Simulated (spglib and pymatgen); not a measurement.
Space group Pnma (No. 62); a = 11.660 Å, b = 3.971 Å, c = 11.910 Å, α = β = γ = 90.00°

```tsv
atom	site	symmetry	x	y	z
Sc	4c	.m.	0.0195	0.2500	0.8135
Sc	4c	.m.	0.2470	0.2500	0.6503
Sc	4c	.m.	0.1953	0.7500	0.4203
Si	4c	.m.	0.0570	0.2500	0.5328
Si	4c	.m.	0.1075	0.2500	0.0632
Si	4c	.m.	0.1228	0.2500	0.2660
Si	4c	.m.	0.3268	0.2500	0.2980
Ni	4c	.m.	0.4509	0.2500	0.1344
Ni	4c	.m.	0.4101	0.2500	0.4728
```

### Question
Decompose the zone-centre vibrations into irreducible representations and say which are IR or Raman active.

### Answer
Point group mmm, 36 atoms in the primitive cell, 108 modes. Γ = 18Ag + 9B1g + 18B2g + 9B3g + 9Au + 18B1u + 9B2u + 18B3u. Acoustic: B1u + B2u + B3u. IR active: 17B1u + 8B2u + 17B3u. Raman active: 18Ag + 9B1g + 18B2g + 9B3g. Silent: 9Au. (Labels as in phonopy's character tables, standard setting.)

The structure is the DFT-relaxed one (GGA, GGA+U or r2SCAN) of Materials Project entry mp-542486. By spglib and pymatgen, symprec 0.01 Å.
